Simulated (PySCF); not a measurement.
Gas-phase reaction: 2 Cl + C2H5 → 2 CH2Cl + H

Energies from PySCF, thermal terms from the rigid-rotor harmonic-oscillator model, ideal gas at 1 bar. † marks an energy on the PBE0/def2-TZVP geometry and frequencies; other levels use their own. MP2 freezes the core. 6-31G* has spherical d functions here. Open shells (unrestricted): Cl (multiplicity 2), C2H5 (multiplicity 2), CH2Cl (multiplicity 2), H (multiplicity 2). Spin-orbit splitting is ignored; it lowers the true energy and changes the entropy of Cl. B3LYP is the form with VWN-RPA correlation. CH2Cl: computed as isolated molecules; such fragments, hydroxides, amides, oligomers or adducts are transient or little studied in the gas. MP2 isn't extrapolated to the basis-set limit. Warning, point group unlike the PBE0 one: CH2Cl (B3LYP/6-31G*).

MP2/def2-SVP† gives ΔH°(298 K) = 116 kJ.

**Question.** What do PBE0/def2-QZVP†, PBE0/def2-TZVP, B3LYP/6-31G* give?

**Answer.** PBE0/def2-QZVP†: 59 kJ; PBE0/def2-TZVP: 59 kJ; B3LYP/6-31G*: 108 kJ. For scale, ΔH°(298 K) is 116 kJ at this level, 71 kJ at ωB97M-V/def2-TZVP†, and runs from 5 to 159 kJ over the 20 levels computed.
